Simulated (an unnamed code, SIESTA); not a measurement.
**One structure in several programs: MgC2 (P1, 6 atoms in the cell)**

Band-structure calculation.

```
CELL_PARAMETERS angstrom
      3.95078     0.00000     0.00000
      0.00000     3.95078     0.00000
      0.00000     0.00000     4.98709
ATOMIC_POSITIONS crystal
  Mg 0.50621 0.50036 0.00466
  Mg 0.03098 0.00109 0.50496
  C  0.87402 0.87370 0.98895
  C  0.10464 0.11844 0.00443
  C  0.60303 0.40172 0.49513
  C  0.38111 0.60469 0.50187
```

Shared settings, as the unnamed code writes them: kpoints.mp_grid.grid = 6 6 5; scf.occupations.method = fermi_dirac; scf.occupations.width = 0.02 eV. Potentials and cutoffs stand in the table.

| code | model | gap along the path (eV) | smallest direct gap (eV) | cutoff |
|---|---|---|---|---|
| unnamed code | PBEsol, PAW files made with PBE | 2.28 | 2.47 | default |
| SIESTA | GGA PBEsol, numerical atomic orbitals DZP, PseudoDojo PBEsol standard norm-conserving potentials (rewritten from UPF to PSML) | 2.38 | 2.60 | grid 400 Ry |

The spread over the programs that give each value: gap along the path within 0.10 eV; smallest direct gap within 0.13 eV.

SIESTA uses small atom-centred bases, whose incompleteness enters pressures, forces and empty levels differently from a plane-wave cutoff.

The starting cell comes from a database of computed structures (which also holds hypothetical and non-ambient phases and stackings), without a prior relaxation at this level. Its atoms were displaced at random from the sites of space group no. 136.

Left out of this page: Quantum ESPRESSO (not drawn, or without a comparable value); CP2K (unsound by tests on forces, stress, charge or solver warnings).

Keys are those of the unnamed code.
